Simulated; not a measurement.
Spin states of [Al(Me)2(NH3)]+, started from a rough xTB geometry. Each multiplicity (1, 3) was relaxed separately from this start (or a copy with other small noise):

```xyz
13

Al     0.0184     0.4236     0.1105
C      1.4690     1.0450    -1.0360
H      2.3974     0.4967    -0.8345
H      1.7400     2.1086    -0.7601
H      1.2598     1.0533    -2.0493
C     -1.4251     0.5520     1.4552
H     -2.1558    -0.2674     1.3566
H     -2.0746     1.4591     1.2688
H     -1.0598     0.6412     2.4520
N     -0.0490    -1.6010    -0.4166
H     -0.6865    -1.7433    -1.1938
H     -0.3377    -2.2242     0.3697
H      0.9038    -1.9436    -0.7225
```

Charge 1. Energies are electronic, without zero-point terms. Only these multiplicities were tried. The multiplicity alone is fixed; the spatial state is the one that the search reached.

Q: What spin state does PBE0/def2-TZVP (unrestricted) prefer here?

A: Singlet < triplet. The singlet lies lowest; the triplet follows 71.5 kcal/mol above it.

```json
[
 {"state": "singlet", "ΔE (kcal/mol)": "0.0", "<S²>": "0.00", "point group": "C1", "bonding": "same bonds, planar with angles of 109°, 109° and 143°", "Hessian": "very flat minimum (lowest mode 20 cm⁻¹; its symmetry is not resolved)"},
 {"state": "triplet", "ΔE (kcal/mol)": "71.5", "<S²>": "2.01", "point group": "Cs", "bonding": "same bonds, pyramidal, angles summing to 296°", "Hessian": "minimum"}
]
```

- singlet: distances Al1–C2 1.919 Å, Al1–C6 1.919 Å, Al1–N10 2.016 Å; angles at Al1 109, 109, 143°.
- triplet: distances Al1–C2 2.093 Å, Al1–C6 2.095 Å, Al1–N10 2.053 Å; angles at Al1 88, 104, 104°.
